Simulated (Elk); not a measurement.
# LiRh: energy against a fixed spin moment, part 2 of 2

Aim: the energy of LiRh as a function of its total spin moment.

Elk 11.2.3 (patched build); PBE; all-electron APW+lo, Dirac cores, scalar-relativistic bands.

So far. Step 2 (Unconstrained state): After 50 cycles the seed has died away: no moment is left.

**3. Moment fixed at 0 μB**

Holding the total moment away from its free value maps the energy around and beyond the minimum.

A uniform field is adjusted until the total moment meets the target; the run goes on from the state before.

Contents of elk.in:

```
tasks
  1

xctype
  20

rgkmax
  7.0

nempty
  12

swidth
  0.005

reducebf
  0.5

epsengy
  1e-05

maxscl
  120

lmaxi
  3

spinpol
  .true.

fsmtype
  1

momfix
  0.000000 0.000000 0.000000

taufsm
  0.005

sppath
  './'

avec
  5.01212147000 0.00000000000 0.00000000000
  -2.50606073500 4.34062451987 0.00000000000
  0.00000000000 0.00000000000 8.17609738450

atoms
  2
  'Li.in'
  1
  0.0000000000 0.0000000000 0.5000000000   0.000000 0.000000 0.000000
  'Rh.in'
  1
  0.6666666700 0.3333333300 0.0000000000   0.000000 0.000000 -0.000030

ngridk
  10 10 6
```

The run is started by

```sh
$ OMP_NUM_THREADS=2 elk
```

Numbers of over 12 decimals in the logs are rounded to 6 here.

Output:

```text
┌─────────────────────────┐
│ Elk code version 11.2.3 │
└─────────────────────────┘

All units are atomic (Hartree, Bohr, etc.)

┌──────────────────────────────────────────┐
│ Ground-state run resuming from STATE.OUT │
└──────────────────────────────────────────┘

Lattice vectors :
   5.012121470       0.000000000       0.000000000
  -2.506060735       4.340624520       0.000000000
   0.000000000       0.000000000       8.176097385

Species : 1 (Li)
 muffin-tin radius :    1.800000000
 atomic positions (lattice), magnetic fields (Cartesian) :
  1 :   0.00000000  0.00000000  0.00000000    0.00000000  0.00000000  0.00000000

Species : 2 (Rh)
 muffin-tin radius :    2.481060735
 atomic positions (lattice), magnetic fields (Cartesian) :
  1 :   0.66666667  0.33333333  0.50000000    0.00000000  0.00000000  0.00000000

Total number of atoms per unit cell :    2
Total muffin-tin volume :    88.40262533
 ratio of muffin-tin to unit cell volume :   0.4969873103

Spin treatment :
 spin-polarised
 global magnetic field (Cartesian) :    0.000000000       0.000000000       0.000000000
 collinear magnetisation in z-direction
 fixed spin moment (FSM) calculation, type :    1
  fixing total moment to (Cartesian) :
     0.000000000       0.000000000       0.000000000

Number of Bravais lattice symmetries :   24
Number of crystal symmetries         :   12
Crystal has no inversion symmetry
Complex Hermitian eigensolver will be used

k-point grid :     10    10     6
k-point offset :    0.000000000       0.000000000       0.000000000
k-point set is reduced with full crystal symmetry group
Total number of k-points :       88

Muffin-tin radius times maximum |G+k| :    7.000000000
 using average radius
Maximum |G+k| for APW functions       :    3.270217562
Maximum (1/2)|G+k|²                   :    5.347161452
Maximum |G| for potential and density :    12.00000000
Constant for pseudocharge density :    7
 order of it for each species :   14  14
 order of it for pair densities of each species (exact exchange by exxq0 0: 14) :    5  13
Radial integration step length :    1

G-vector grid sizes :     20    20    32
Number of G-vectors :     5275

Maximum angular momentum used for
 APW functions            :    8
 outer part of muffin-tin :    6

Number of empty states         :     24
Total number of valence states :     70
Total number of core states    :     28

Third-order local-orbitals added for an l without core states : T
Total number of local-orbitals :     27

Exchange-correlation functional :     20     0     0
 Perdew-Burke-Ernzerhof, Phys. Rev. Lett. 77, 3865 (1996)
 gradient requirement :    1
 generalised gradient approximation (GGA)

Smearing type :    3
 Fermi-Dirac
Smearing width :   0.5000000000E-02
Effective electronic temperature (K) :    1578.875124

Mixing type :    1
 Adaptive linear mixing

Potential read in from STATE.OUT

┌──────────────────────────────┐
│ Self-consistent loop started │
└──────────────────────────────┘

[... earlier loops left out ...]

┌─────────────────┐
│ Loop number : 3 │
└─────────────────┘

Energies :
 Fermi                       :     0.227377
 sum of occupied eigenvalues :     -2863.3266379457
 electron kinetic            :      4995.2404126651
 core electron kinetic       :      4837.2129616921
 Coulomb                     :     -9647.1664297635
 Coulomb potential           :     -7674.8841319280
 nuclear-nuclear             :     -481.67236257491
 electron-nuclear            :     -10668.980476998
 Hartree                     :      1503.4864098092
 Madelung                    :     -5809.7243637995
 xc potential                :     -183.68291868285
 xc effective B-field        :    -0.48313529473559E-12
 external B-field            :      0.000000
 exchange                    :     -138.39925756883
 correlation                 :     -2.474974
 electron entropic           :    -0.43037942906013E-02
 total energy                :     -4792.8045523094
 (external B-field energy excluded from total)

Density of states at Fermi energy :    56.45540238
 (states/Hartree/unit cell)

Estimated indirect band gap :   0.4921998133E-03
 from k-point 31 to k-point 9
Estimated direct band gap   :   0.8201357935E-02
 at k-point 8

Charges :
 core                        :    28.00000000
 valence                     :    20.00000000
 interstitial                :    1.992934832
 muffin-tins (core leakage)
  species : 1 (Li)
   atom 1                    :    2.207463293     (   0.000000000    )
  species : 2 (Rh)
   atom 1                    :    43.79960188     ( -0.2934517944E-06)
 total in muffin-tins        :    46.00706517
 total calculated charge     :    47.99900342
 total charge                :    48.00000000
 error                       :   0.9965782826E-03

Moments :
 interstitial                :  -0.6643676839E-06
 muffin-tins
  species : 1 (Li)
   atom 1                    :  -0.1631686244E-06
  species : 2 (Rh)
   atom 1                    :   0.5031356029E-05
 total in muffin-tins        :   0.4868187404E-05
 total moment                :   0.4203819720E-05

FSM global effective field   :   0.1025770989E-06

┌──────────────────────────────┐
│ Self-consistent loop stopped │
└──────────────────────────────┘

Wrote STATE.OUT
```

Run time: 17 s. Hardware: 2 threads of Arm Neoverse V2, shared host; peak memory 0.11 GiB.

Read from the output:

* magnetization: 0 μB

Its energy is that of the free run within the threshold.

**4. Moment fixed at 0.075 μB**

elk.in, as its differences from that of step 3:

```diff
@@ -34,3 +34,3 @@
 momfix
-  0.000000 0.000000 0.000000
+  0.000000 0.000000 0.075000
```

The run is started by

```sh
$ OMP_NUM_THREADS=2 elk
```

Output:

```text
┌─────────────────────────┐
│ Elk code version 11.2.3 │
└─────────────────────────┘

All units are atomic (Hartree, Bohr, etc.)

┌──────────────────────────────────────────┐
│ Ground-state run resuming from STATE.OUT │
└──────────────────────────────────────────┘

Lattice vectors :
   5.012121470       0.000000000       0.000000000
  -2.506060735       4.340624520       0.000000000
   0.000000000       0.000000000       8.176097385

Species : 1 (Li)
 muffin-tin radius :    1.800000000
[...]
total calculated charge     :    47.99900312
 total charge                :    48.00000000
 error                       :   0.9968825637E-03

Moments :
 interstitial                :   0.3811646396E-04
 muffin-tins
  species : 1 (Li)
   atom 1                    :  -0.7674160800E-03
  species : 2 (Rh)
   atom 1                    :   0.7574467381E-01
 total in muffin-tins        :   0.7497725773E-01
 total moment                :   0.7501537419E-01

FSM global effective field   :  -0.3152995301E-03

┌──────────────────────────────┐
│ Self-consistent loop stopped │
└──────────────────────────────┘

Wrote STATE.OUT

[key lines of the parts left out:]
total energy                :     -4792.8045406384
```

It took 5.5 min on 2 threads; peak memory 0.12 GiB.

Numbers from this step:

- magnetization: 0.07501 μB

It lies 0.316 meV a cell above the free run.

**5. Moment fixed at 0.6 μB**

elk.in, as its differences from that of step 4:

```diff
@@ -34,3 +34,3 @@
 momfix
-  0.000000 0.000000 0.075000
+  0.000000 0.000000 0.600000
```

The run is started by

```sh
$ OMP_NUM_THREADS=2 elk
```

Output:

```text
┌─────────────────────────┐
│ Elk code version 11.2.3 │
└─────────────────────────┘

All units are atomic (Hartree, Bohr, etc.)

┌──────────────────────────────────────────┐
│ Ground-state run resuming from STATE.OUT │
└──────────────────────────────────────────┘

Lattice vectors :
   5.012121470       0.000000000       0.000000000
  -2.506060735       4.340624520       0.000000000
   0.000000000       0.000000000       8.176097385

Species : 1 (Li)
 muffin-tin radius :    1.800000000
[...]
total in muffin-tins        :    46.00322705
 total calculated charge     :    47.99898829
 total charge                :    48.00000000
 error                       :   0.1011710942E-02

Moments :
 interstitial                :   0.1051870430E-01
 muffin-tins
  species : 1 (Li)
   atom 1                    :  -0.4111003530E-02
  species : 2 (Rh)
   atom 1                    :   0.5935748569
 total in muffin-tins        :   0.5894638534
 total moment                :   0.5999825577

FSM global effective field   :  -0.6285254072E-02

┌──────────────────────────────┐
│ Self-consistent loop stopped │
└──────────────────────────────┘

Wrote STATE.OUT

[key lines of the parts left out:]
total energy                :     -4792.8033610188
```

Wall time 4.8 min (2 threads); peak memory 0.11 GiB; 9.5 min of CPU time.

Read from the output:

```yaml
magnetization: 0.6000 μB
```

It lies 32.4 meV a cell above the free run.

**6. E(M)**

In all 9 moments were held (0, 0.075, 0.15, 0.225, 0.3, 0.375, 0.45, 0.525, 0.6 μB), each run going on from a saved state. The curve holds those that converged and the free run; sizes are given without sign.

Energy over the lowest against total spin moment:

| total spin moment (μB a cell) | energy over the lowest (meV a cell) |
| --- | --- |
| 0.000 | 0 |
| 0.075 | 0.318 |
| 0.150 | 1.29 |
| 0.225 | 3.01 |
| 0.300 | 5.59 |
| 0.375 | 9.28 |
| 0.450 | 14.4 |
| 0.525 | 21.8 |
| 0.600 | 32.4 |

The slope dE/dM read from the holding field by total spin moment:

| total spin moment (μB a cell) | slope dE/dM read from the holding field (meV/μB) |
| --- | --- |
| 0.000 | -0.00279 |
| 0.075 | 8.58 |
| 0.150 | 17.8 |
| 0.225 | 28.4 |
| 0.300 | 41.4 |
| 0.375 | 58.3 |
| 0.450 | 81.7 |
| 0.525 | 117 |
| 0.600 | 171 |

**7. What came out**

| Property | Result |
| --- | --- |
| lowest point | zero moment |
| E/M² at 0.22 μB | 59 meV/μB² |

In words: The minimum lies at zero moment: the crystal stays non-magnetic, and the energy has risen by 32.4 meV at 0.600 μB. No other minimum shows on the points computed. The field's energy is not in the curve.

[Logs and program files are shortened in this print: banners, set-up blocks, solver, clock and traceback lines can be left out without a mark of their own.]

[Logs are printed without paths, hosts, clocks, repeated set-up lines and the standing remarks that a program may print on its own settings, such as how far it seeks lower states.]

[Hosts, paths, dates, database ids (printed as entryN), source tags and the programs' standing remarks are cut or masked in the printed files.]

[Where a cell is said to come from a database of computed structures, the database is the Materials Project.]
